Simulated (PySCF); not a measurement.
Gas-phase reaction: SiCl₂F₂ + 2 F ⇌ SiF₄ + Cl₂

Method: PySCF energies (xtb for GFN2) plus ideal-gas RRHO corrections (1 bar). † marks an energy on the PBE0/def2-TZVP geometry and frequencies; other levels use their own. CCSD(T) freezes the core. 6-31G* has spherical d functions here. Open shells (unrestricted): F (multiplicity 2, electronic degeneracy 6); the rest are closed-shell singlets. GFN2 has no spin-polarisation term. Spin-orbit splitting is ignored; it lowers the true energy and changes the entropy of F. B3LYP is the form with VWN-RPA correlation. CCSD(T) isn't extrapolated to the basis-set limit; its ΔH°(298 K) is -528.6 kJ in def2-SVP and -608.5 kJ in def2-TZVPP. The harmonic model lacks anharmonicity and excited electronic states, which grow with temperature; levels with a mode under 35 cm⁻¹ are left out.

ΔH° and ΔS° at 298 K: B3LYP/def2-TZVP† -624 kJ, -137 J/K; BLYP/def2-TZVP† -651 kJ, -137 J/K; CCSD(T)/def2-TZVPP† -609 kJ, -137 J/K; GFN2-xTB -647 kJ, -135 J/K; HF/6-31G* -342 kJ, -137 J/K.

Problem. With the heat capacities included, give log10 K (1 bar) at 600, 1000, 1200, 1800, 2500 K from B3LYP/def2-TZVP†, BLYP/def2-TZVP†, CCSD(T)/def2-TZVPP†, GFN2-xTB, HF/6-31G*.

Solution. 
| T (K) | B3LYP/def2-TZVP† | BLYP/def2-TZVP† | CCSD(T)/def2-TZVPP† | GFN2-xTB | HF/6-31G* |
|---|---|---|---|---|---|
| 600 | 47.0 | 49.3 | 45.7 | 49.2 | 22.5 |
| 1000 | 25.1 | 26.5 | 24.3 | 26.4 | 10.4 |
| 1200 | 19.6 | 20.8 | 18.9 | 20.7 | 7.3 |
| 1800 | 10.4 | 11.2 | 9.9 | 11.2 | 2.2 |
| 2500 | 5.2 | 5.8 | 4.9 | 5.9 | -0.7 |
